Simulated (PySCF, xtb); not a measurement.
octachlorotrisilane (Cl₈Si₃), SMILES Cl[Si](Cl)(Cl)[Si](Cl)(Cl)[Si](Cl)(Cl)Cl.

GFN2-xTB run with xtb at its own geometry gives an orbital gap of 3.99 eV and a dipole moment of 0.20 D.

Geometry: B3LYP-D3(BJ)/def2-SVP. The values are those of a single conformer.

What does r2SCAN/def2-SVP (PySCF) give? (Estimate from the structure and the level; the computed values follow.)

gap 4.95 eV (levels -7.42 and -2.47 eV), dipole 0.02 D.
